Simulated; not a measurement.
A self-consistent single point of NaBH4 (P-42_1c, 12 atoms in the cell) with the unnamed code.

Method of the run: HSE06, default PAW files made with PBE (plane waves; the unnamed code).

```yaml
crystal:
  lattice:
    - [4.21047, 0.00000, 0.00000]
    - [0.00000, 4.21047, 0.00000]
    - [0.00000, 0.00000, 5.70953]
  atoms:
    - { symbol: Na, position: [0.50000, 0.50000, 0.50000] }
    - { symbol: Na, position: [0.00000, 0.00000, 0.00000] }
    - { symbol: B, position: [0.50000, 0.50000, 0.00000] }
    - { symbol: B, position: [0.00000, 0.00000, 0.50000] }
    - { symbol: H, position: [0.99142, 0.23321, 0.37928] }
    - { symbol: H, position: [0.23321, 0.00858, 0.62072] }
    - { symbol: H, position: [0.00858, 0.76679, 0.37928] }
    - { symbol: H, position: [0.76679, 0.99142, 0.62072] }
    - { symbol: H, position: [0.49142, 0.26679, 0.12072] }
    - { symbol: H, position: [0.73321, 0.49142, 0.87928] }
    - { symbol: H, position: [0.50858, 0.73321, 0.12072] }
    - { symbol: H, position: [0.26679, 0.50858, 0.87928] }
```

Reference input (self-consistent single point, DFT, HSE06, plane waves, default PAW files made with PBE): basis.ecutwfc = 420 eV; kpoints.mp_grid.grid = 5 5 3; hamiltonian.xc = hse06; hamiltonian.pseudopotentials = {kind: paw} (the program's default PAW files); scf.occupations.method = fixed. This run's input differs from it in these lines:

Input for the unnamed code:
```diff
@@ -22,3 +22,3 @@
   mp_grid:
-    grid: [5, 5, 3]
+    grid: [6, 6, 5]
 hamiltonian:
```

The program printed (abridged):

```
   [... inner SCF lines left out ...]
SCF 1 stopped early in 2 iterations: F = -3415.457349 eV  dr2 = 2.23e-4
Functional: x = pbe(κ = 0.804, μ = 0.2195149727645171) + 0.25 (exact − pbe) at short range (hse, ω = 0.20786987370883472 Å⁻¹), c = pbe(β = 0.06672455060314922); HSE06 as pw.x's `hse` composes it (authors' and Libxc's form: `xc: wpbeh`)
Exchange kernel: α = 0.2500, screened, ω = 0.2079 Å⁻¹, Wigner–Seitz truncation, v(0) = 1046.8827 eV·Å³, q-mesh 6×6×5, nearest image of the exchange supercell L = 25.26 Å, pair-density grid 24×24×30, without the augmentation charges, whose exchange [...]
SCF 2 stopped early in 6 iterations: F = -3416.472897 eV  dr2 = 6.84e-7
hybrid outer 1: dexx = +4.348e-3 eV, tail = 1.20e-5 eV
Exchange kernel: α = 0.2500, screened, ω = 0.2079 Å⁻¹, Wigner–Seitz truncation, v(0) = 1046.8827 eV·Å³, q-mesh 6×6×5, nearest image of the exchange supercell L = 25.26 Å, pair-density grid 24×24×30, without the augmentation charges, whose exchange [...]
SCF 3 converged in 4 iterations: F = -3416.472845 eV  dr2 = 5.17e-10
hybrid outer 2: dexx = +1.749e-7 eV, tail = 5.13e-9 eV, Δε = 2.62e-3 eV (about 6.85e-5 eV left of the loop's levels), ΔF = 1.54e-3 eV/Å (tail 1.84e-4)
hybrid SCF converged: 2 outer / 10 inner (+2 warm-up), last move |dexx| = 1.75e-7 eV, tail = 5.13e-9 eV
Stability not checked (fock_operator)
Free energy (F): -3416.472845 eV
Frozen-core exchange: fock
Internal energy: -3416.472845 eV  (E = F + TS)
E sigma→0 (E₀):  -3416.472845 eV
Fermi energy:    -1.464885 eV
--- Forces (eV/Å), atoms counted from 1 ---
  atom   1  Na    -0.00000000    -0.00000000     0.00000000
  atom   2  Na     0.00000000     0.00000000     0.00000000
  atom   3  B     -0.00000000     0.00000000     0.00000000
  atom   4  B     -0.00000000    -0.00000000     0.00000000
   [... lines left out ...]
  atom  12  H     -0.29322883     0.00430669    -0.19561811
--- Stress (GPa, compression-positive) ---
        3.497390       0.000000       0.000000
        0.000000       3.497390       0.000000
        0.000000      -0.000000       3.503178
  P = ⅓ Tr σ = 3.4993 GPa (34.993 kbar)
  The stress holds the Pulay correction. Without it, at fixed plane waves, as pw.x and ABINIT print it: P = 3.3268 GPa
```

The run converged, with 12 iterations in all over 3 SCF loops. Against the reference run the free energy hardly moves (within 1 meV/atom), the pressure stays at 3.50 GPa, the largest force moves little (0.352 to 0.353 eV/Å) and the gap on the mesh goes from 7.785 to 7.721 eV.

The starting cell comes from a database of computed structures (which also holds hypothetical and non-ambient phases and stackings), without a prior relaxation at this level. Its lattice was rescaled by a random factor within 2.5 % of one. With a pressure of about 3 GPa the cell is away from its equilibrium volume at this level. The unnamed code's pressure includes its estimate of the finite-basis (Pulay) stress.

Cost on one core of a shared machine: roughly 3 min.
